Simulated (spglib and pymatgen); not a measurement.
## RbPrS2 structure problem

A powder of RbPrS$_{2}$ is trigonal.

Simulated powder pattern, Cu Kα, λ = 1.54184 Å (kinematic, ideal powder, no thermal factors, no anomalous dispersion; the 18 strongest lines at most, above 1 %, up to 2θ = 90°):

| 2θ (°) | I/Imax (%) |
|---|---|
| 11.51 | 19 |
| 23.14 | 20 |
| 25.40 | 41 |
| 28.78 | 100 |
| 36.61 | 6.0 |
| 39.72 | 36 |
| 42.54 | 35 |
| 46.47 | 12 |
| 47.31 | 6.0 |
| 48.98 | 17 |
| 50.20 | 6.9 |
| 52.18 | 18 |
| 59.61 | 11 |
| 61.70 | 6.5 |
| 65.49 | 13 |
| 69.51 | 15 |
| 75.95 | 10 |
| 89.29 | 6.2 |

Task: What lattice and cell parameters give these lines?

Result: Centring R, a = 4.250 Å, b = 4.250 Å, c = 23.058 Å, α = 90.00°, β = 90.00°, γ = 120.00°. Lines: 11.51° (0003), 23.14° (0006), 25.40° (0 1 -1 2), 28.78° (1 0 -1 4), 36.61° (1 0 -1 7), 39.72° (0 1 -1 8), 42.54° (1 1 -2 0), 46.47° (1 0 -1 10), 47.31° (0 0 0 12), 48.98° (1 1 -2 6), 50.20° (2 0 -2 2), 52.18° (0 2 -2 4), 59.61° (2 0 -2 8), 61.70° (0 1 -1 14), 65.49° (1 1 -2 12), 69.51° (2 1 -3 4), 75.95° (1 2 -3 8), 89.29° (1 1 -2 18). The structure behind the pattern has space group R-3m, hexagonal axes (No. 166); the lines alone need not fix it.

Structure: Materials Project mp-9362, relaxed with DFT. (spglib and pymatgen; tolerance 0.01 Å.)
